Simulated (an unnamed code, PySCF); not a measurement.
Gas-phase reaction in SMILES: C=C(Cl)Cl + 4 [H][H] (H2) → 2 C (CH4) + 2 Cl (HCl)
Each molecule is optimised on its own at B3LYP-D3(BJ)/def2-TZVP (unnamed code). Unstable Hartree-Fock reference: C=C(Cl)Cl.
Geometry of the first species:
```xyz
6

C     -1.7321    -0.0381     0.2072
C     -0.4194    -0.0092     0.0502
Cl     0.5580    -1.4386     0.0439
Cl     0.4690     1.4611    -0.1668
H     -2.3035     0.8781     0.2047
H     -2.2465    -0.9781     0.3396
```
Charge 0, spin multiplicity 1.

Property: energy of full hydrogenation (0 K, with B3LYP-D3(BJ) harmonic zero-point energies from PySCF), in kJ/mol. Cores are frozen in the correlated levels unless marked. No spin-orbit coupling. No relativistic terms. Basis-set limits of correlation are two-point, X^-3; Hartree-Fock from the larger set.

```tsv
level	program	energy of full hydrogenation (kJ/mol)
B3LYP-D3(BJ)/def2-TZVPD	unnamed code + dftd3	-320.2
```

Problem. Estimate the value at CCSD(T)/CBS(cc-pV(T+d)Z,cc-pV(Q+d)Z) as computed with the unnamed code.

Solution. -331.6 kJ/mol, so B3LYP-D3(BJ)/def2-TZVPD differs from it by 11.4 kJ/mol.
